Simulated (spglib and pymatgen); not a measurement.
```cif
data_BEuPd3
_chemical_formula_sum 'Eu1 B1 Pd3'
_space_group_name_H-M_alt 'Pm-3m'
_space_group_IT_number 221
_space_group_name_Hall '-P 4 2 3'
_cell_length_a 4.34027
_cell_length_b 4.34027
_cell_length_c 4.34027
_cell_angle_alpha 90.000
_cell_angle_beta 90.000
_cell_angle_gamma 90.000
loop_
_atom_site_label
_atom_site_type_symbol
_atom_site_symmetry_multiplicity
_atom_site_Wyckoff_symbol
_atom_site_fract_x
_atom_site_fract_y
_atom_site_fract_z
_atom_site_occupancy
Eu1 Eu 1 a 0.00000 0.00000 0.00000 1
B1 B 1 b 0.50000 0.50000 0.50000 1
Pd1 Pd 3 c 0.00000 0.50000 0.50000 1
```

Q: Describe the stacking of atomic layers parallel to (111) and the surface mesh of an ideal cut.

A: Surface mesh 6.138 Å × 6.138 Å, angle 120.0°, area 32.63 Å². The stacking repeats (up to a lateral shift) every 2.506 Å. Layers (atoms within 0.1 Å grouped), per mesh:

| layer | height (Å) | atoms | gap to next (Å) |
|---|---|---|---|
| 1 | 0.00 | B | 1.25 |
| 2 | 1.25 | Eu Pd3 | 1.25 |

Coordinates from mp-20040 of the Materials Project (computed, not measured). Worked out with spglib and pymatgen to 0.01 Å.
